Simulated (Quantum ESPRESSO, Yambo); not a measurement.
**G0W0 results for Ba2PCl at -3 % isotropic strain**

```xyz
4
Lattice="2.2244 1.2843 7.2219 -2.2244 1.2843 7.2219 0.0000 -2.5685 7.2219" Properties=species:S:1:pos:R:3 pbc="T T T"
P      0.0000     0.0000    10.8329
Cl     0.0000     0.0000     0.0000
Ba     0.0000     0.0000    16.3774
Ba     0.0000     0.0000     5.2884
```

The PBEsol cell relaxed from Materials Project entry mp-27869 was given an isotropic strain of -3 % on all lattice vectors, and the atoms were relaxed again.

Starting point: PBEsol (Quantum ESPRESSO, PseudoDojo norm-conserving, 58 Ry, scalar-relativistic). G0W0 in Yambo: 4×4×4 Γ-centred k mesh, 146 bands and a 6 Ry block in the screening, 146 bands in G with the Bruneval-Gonze terminator, plasmon pole fitted at 27.2 eV.

```json
{
  "PBEsol gap along the band path": "0.75 eV",
  "PBEsol gap between the mesh's edge points (F → F)": "0.75 eV",
  "G0W0 gap between the same points": "1.69 eV"
}
```

```tsv
k point	band	E PBEsol (eV)	E QP (eV)	shift (eV)	Z
Γ	VB	-0.09	-0.77	-0.68	0.78
Γ	CB	2.19	2.42	0.24	0.82
L	VB	-0.10	-0.78	-0.68	0.78
L	CB	1.88	2.20	0.31	0.81
F	VB	0.00	-0.70	-0.70	0.78
F	CB	0.75	1.00	0.24	0.82
```

Energies count from the PBEsol valence-band maximum.

Convergence of the G0W0 settings was not tested.
